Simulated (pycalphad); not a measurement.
## Phase fractions of Al-10.04Mg (wt.%)

Computed with pycalphad from the COST 507 light-alloy database (1999), at 1 atm. The database dates from 1999; later assessments differ in places, in temperatures and in the compounds included. Phase fractions are per mole of atoms. Kinetics are ignored, which matters at the lower temperatures.

```tsv
T (K)	LIQUID	FCC_A1	ALMG_BETA
900	1.000	-	-
860	0.587	0.413	-
820	0.218	0.782	-
780	-	1.000	-
660	-	1.000	-
620	-	0.963	0.037
580	-	0.900	0.100
540	-	0.851	0.149
500	-	0.814	0.186
460	-	0.785	0.215
420	-	0.763	0.237
380	-	0.747	0.253
```

Database names, with the compositions (at.%) that they take in these runs: ALMG_BETA: Al 61 Mg 39. FCC_A1 is fcc.
